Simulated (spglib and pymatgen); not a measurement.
## Al₃(BRu₂)₂ structure problem

A powder of Al$_{3}$(BRu$_{2}$)$_{2}$ is tetragonal.

Simulated powder pattern, Cu Kα, λ = 1.54184 Å (kinematic, ideal powder, no thermal factors, no anomalous dispersion; the 18 strongest lines at most, above 1 %, up to 2θ = 90°):

| 2θ (°) | I/Imax (%) |
|---|---|
| 20.95 | 22 |
| 29.79 | 14 |
| 30.50 | 50 |
| 31.65 | 56 |
| 37.29 | 28 |
| 38.26 | 52 |
| 42.64 | 13 |
| 43.16 | 17 |
| 44.02 | 18 |
| 44.52 | 100 |
| 45.36 | 31 |
| 45.86 | 17 |
| 49.69 | 42 |
| 63.48 | 15 |
| 70.17 | 14 |
| 72.55 | 11 |
| 76.60 | 13 |
| 78.42 | 31 |

What lattice and cell parameters give these lines?

Centring P, a = b = 8.4822 Å, c = 2.9311 Å, α = β = γ = 90.00°. Lines: 20.95° (200), 29.79° (220), 30.50° (001), 31.65° (300), 37.29° (201), 38.26° (320), 42.64° (400), 43.16° (221), 44.02° (410), 44.52° (301), 45.36° (330), 45.86° (311), 49.69° (321), 63.48° (002), 70.17° (620), 72.55° (531), 76.60° (322), 78.42° (621). The structure behind the pattern has space group P4/mmm (No. 123); the lines alone need not fix it.

Coordinates from mp-541849 of the Materials Project (computed, not measured). Worked out with spglib and pymatgen to 0.01 Å.
